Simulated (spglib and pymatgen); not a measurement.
Space group C2/c (No. 15); a = 10.891 Å, b = 10.543 Å, c = 7.474 Å, α = 90.00°, β = 130.33°, γ = 90.00°

| atom | site | symmetry | x | y | z |
|---|---|---|---|---|---|
| K | 4e | 2 | 0.0000 | 0.2029 | 0.7500 |
| Ho | 4e | 2 | 0.0000 | 0.2242 | 0.2500 |
| W | 8f | 1 | 0.1967 | 0.4955 | 0.2217 |
| O | 8f | 1 | 0.0198 | 0.3894 | 0.4668 |
| O | 8f | 1 | 0.3103 | 0.0692 | 0.0553 |
| O | 8f | 1 | 0.1275 | 0.0871 | 0.1863 |
| O | 8f | 1 | 0.2170 | 0.1572 | 0.6216 |

Question: Treat the ions as point charges K +1, Ho +3, W +6, O -2: what are the Madelung potentials and the lattice sum per formula unit?

Answer: Ewald energy -616.09 eV per KHo(WO4)2 (-59444 kJ/mol). Potentials: K (4e) -13.26 V, Ho (4e) -33.62 V, W (8f) -58.62 V, O (8f at 0.020, 0.389, 0.467) 28.37 V, O (8f at 0.310, 0.069, 0.055) 28.26 V, O (8f at 0.128, 0.087, 0.186) 23.55 V, O (8f at 0.217, 0.157, 0.622) 23.48 V (zero of potential: the cell average). This is the point-charge term alone, without repulsion, polarisation or covalency.

Coordinates from mp-1192188 of the Materials Project (computed, not measured). (spglib and pymatgen; tolerance 0.01 Å.)
